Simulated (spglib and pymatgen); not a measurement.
A powder of Cs(AsIr)2 is tetragonal.

Simulated powder pattern, Cu Kα1, λ = 1.54056 Å (kinematic, ideal powder, no thermal factors, no anomalous dispersion; the 18 strongest lines at most, above 1 %, up to 2θ = 90°):

| 2θ (°) | I/Imax (%) |
|---|---|
| 11.93 | 100 |
| 24.00 | 35 |
| 28.51 | 46 |
| 33.58 | 76 |
| 39.80 | 31 |
| 44.81 | 37 |
| 46.54 | 15 |
| 48.68 | 57 |
| 49.14 | 8.3 |
| 51.47 | 19 |
| 53.97 | 15 |
| 65.24 | 12 |
| 68.68 | 12 |
| 70.58 | 7.5 |
| 75.40 | 15 |
| 79.21 | 8.8 |
| 85.46 | 24 |
| 85.81 | 7.1 |

**Question.** Index the lines and give the lattice centring and cell parameters.

**Answer.** Centring I, a = 4.042 Å, b = 4.042 Å, c = 14.819 Å, α = 90.00°, β = 90.00°, γ = 90.00°. Lines: 11.93° (002), 24.00° (004), 28.51° (103), 33.58° (112), 39.80° (114), 44.81° (200), 46.54° (202), 48.68° (116), 49.14° (008), 51.47° (204), 53.97° (213), 65.24° (220), 68.68° (208), 70.58° (224), 75.40° (312), 79.21° (314), 85.46° (316), 85.81° (228). The structure behind the pattern has space group I4/mmm (No. 139); the lines alone need not fix it.

Coordinates from mp-1206348 of the Materials Project (computed, not measured). Worked out with spglib and pymatgen to 0.01 Å.
